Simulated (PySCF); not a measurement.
Gas-phase reaction: 2 SnI₂ + SnO₂ → SnI₄ + 2 SnO

Computed with PySCF (xtb for GFN2) and rigid-rotor harmonic-oscillator thermochemistry at 1 bar. † marks an energy on the PBE0/def2-TZVP geometry and frequencies; other levels use their own. MP2 and CCSD(T) freeze the core. All species are closed-shell singlets. B3LYP is the form with VWN-RPA correlation. I, Sn: scalar-relativistic def2 core potential, no spin-orbit coupling. SnO₂: computed as isolated molecules; such fragments, hydroxides, amides, oligomers or adducts are transient or little studied in the gas. MP2 isn't extrapolated to the basis-set limit; its ΔH°(298 K) is -149.8 kJ in def2-SVP and -120.8 kJ in def2-TZVPP. CCSD(T) isn't extrapolated to the basis-set limit. The harmonic model lacks anharmonicity and excited electronic states, which grow with temperature; levels with a mode under 35 cm⁻¹ are left out. Soft modes under 120 cm⁻¹ make the harmonic entropy rough for SnI₂, SnI₄. Warning, large T1 diagnostic: SnO, SnO₂ (CCSD(T)/def2-SVP†).

```tsv
level	ΔE electronic, kJ	ΔH°(298 K), kJ	ΔS°(298 K), J/K	ΔG°(2500 K), kJ
B3LYP/def2-TZVP†	-46	-44	-34	28
BLYP/def2-TZVP†	-33	-32	-34	40
CCSD(T)/def2-SVP†	-123	-122	-34	-49
GFN2-xTB	124	124	-34	193
M06-2X/def2-TZVP†	-55	-53	-34	19
MP2/def2-TZVPP†	-122	-121	-34	-48
PBE/def2-SVP	-46	-45	-34	28
PBE0/def2-SVP†	-56	-55	-34	17
LDA/def2-TZVP†	-49	-47	-34	25
ωB97M-V/def2-TZVP†	-85	-84	-34	-12
```
ΔH° is lowest at CCSD(T)/def2-SVP† and highest at GFN2-xTB. No reference value is set beside these.
